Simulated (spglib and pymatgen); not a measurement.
# Pr₂Co₂SiC: a form to analyse

Space group Immm (No. 71); a = 3.9507 Å, b = 6.0355 Å, c = 9.0705 Å, α = 90.00°, β = 90.00°, γ = 90.00°

```tsv
atom	site	symmetry	x	y	z
Pr	4j	mm2	0.0000	0.5000	0.1903
Co	4h	m2m	0.5000	0.2055	0.0000
Si	2a	mmm	0.0000	0.0000	0.0000
C	2c	mmm	0.0000	0.0000	0.5000
```

Question: Which reflections appear in the electron diffraction pattern down [001]?

Answer: one of each Friedel pair, out to 0.87 1/Å (kinematic intensities, thin crystal, no double diffraction; above 0.5 % of the strongest):

```
hkl     g (1/Å)  d (Å)  I (%)
------  -------  -----  -----
110       0.303  3.306     51
1 -1 0    0.303  3.306     51
020       0.331  3.018     48
200       0.506  1.975    100
130       0.558  1.793    3.0
1 -3 0    0.558  1.793    3.0
220       0.605  1.653     15
2 -2 0    0.605  1.653     15
040       0.663  1.509     40
310       0.777  1.287     10
3 -1 0    0.777  1.287     10
240       0.834  1.199     23
2 -4 0    0.834  1.199     23
150       0.866  1.154     16
1 -5 0    0.866  1.154     16
```

Coordinates from mp-1071216 of the Materials Project (computed, not measured). Analysis: spglib and pymatgen, 0.01 Å.
